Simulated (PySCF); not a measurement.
Gas-phase reaction: 2 TaCl5 + O2 = 2 TaOCl3 + 2 Cl2

Method: PySCF energies plus ideal-gas RRHO corrections (1 bar). † marks an energy on the PBE0/def2-TZVP geometry and frequencies; other levels use their own. MP2 and CCSD(T) freeze the core. Open shells (unrestricted): O2 (multiplicity 3); the rest are closed-shell singlets. B3LYP is the form with VWN-RPA correlation. Ta: scalar-relativistic def2 core potential, no spin-orbit coupling. MP2 isn't extrapolated to the basis-set limit; its ΔH°(298 K) is 3.5 kJ in def2-SVP and -37.2 kJ in def2-TZVPP. CCSD(T) isn't extrapolated to the basis-set limit. The harmonic model lacks anharmonicity and excited electronic states, which grow with temperature; levels with a mode under 35 cm⁻¹ are left out. Soft modes under 120 cm⁻¹ make the harmonic entropy rough for TaCl5, TaOCl3.

```json
[
 {"level": "B3LYP/def2-TZVP†", "ΔE electronic, kJ": "-10", "ΔH°(298 K), kJ": "-13", "ΔS°(298 K), J/K": "152", "ΔG°(1600 K), kJ": "-236"},
 {"level": "CCSD(T)/def2-SVP†", "ΔE electronic, kJ": "46", "ΔH°(298 K), kJ": "43", "ΔS°(298 K), J/K": "152", "ΔG°(1600 K), kJ": "-180"},
 {"level": "MP2/def2-TZVPP†", "ΔE electronic, kJ": "-34", "ΔH°(298 K), kJ": "-37", "ΔS°(298 K), J/K": "152", "ΔG°(1600 K), kJ": "-260"},
 {"level": "PBE0/def2-QZVP†", "ΔE electronic, kJ": "26", "ΔH°(298 K), kJ": "23", "ΔS°(298 K), J/K": "152", "ΔG°(1600 K), kJ": "-200"},
 {"level": "PBE0/def2-SVP†", "ΔE electronic, kJ": "108", "ΔH°(298 K), kJ": "104", "ΔS°(298 K), J/K": "152", "ΔG°(1600 K), kJ": "-118"},
 {"level": "PBE0/def2-TZVP", "ΔE electronic, kJ": "34", "ΔH°(298 K), kJ": "31", "ΔS°(298 K), J/K": "152", "ΔG°(1600 K), kJ": "-192"},
 {"level": "r2SCAN/def2-TZVP†", "ΔE electronic, kJ": "65", "ΔH°(298 K), kJ": "62", "ΔS°(298 K), J/K": "152", "ΔG°(1600 K), kJ": "-161"}
]
```
ΔH° is lowest at MP2/def2-TZVPP† and highest at PBE0/def2-SVP†. No reference value is set beside these.
